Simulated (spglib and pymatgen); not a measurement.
Simulated powder pattern, Co Kα, λ = 1.79026 Å (kinematic, ideal powder, no thermal factors, no anomalous dispersion; the 14 strongest lines at most, above 1 %, up to 2θ = 90°):

```tsv
2θ (°)	I/Imax (%)
24.68	15
35.19	31
43.46	100
50.62	58
57.10	7.8
63.14	11
74.39	35
79.77	4.2
85.05	5.1
```

Q: To which candidate does the pattern belong?
(A) TiIN, Pmmn, origin choice 1 (No. 59), a = 3.5305 Å, b = 3.9516 Å, c = 9.3059 Å, α = β = γ = 90.00°
(B) Ti3In3Rh2, P-62m (No. 189), a = b = 7.2815 Å, c = 3.0742 Å, α = β = 90.00°, γ = 120.00°
(C) Ti3InN, Pm-3m (No. 221), a = b = c = 4.1879 Å, α = β = γ = 90.00°
(D) Ti3AlN, Pm-3m (No. 221), a = b = c = 4.1170 Å, α = β = γ = 90.00°

A: C, Ti3InN, Pm-3m (No. 221), a = b = c = 4.1879 Å, α = β = γ = 90.00°

Other candidates: Ti3AlN, DFT-relaxed, Materials Project mp-10675; TiIN, DFT-relaxed, Materials Project mp-27848; Ti3In3Rh2, DFT-relaxed, Materials Project mp-11073.

Structure: Materials Project mp-21233, relaxed with DFT. Worked out with spglib and pymatgen to 0.01 Å.
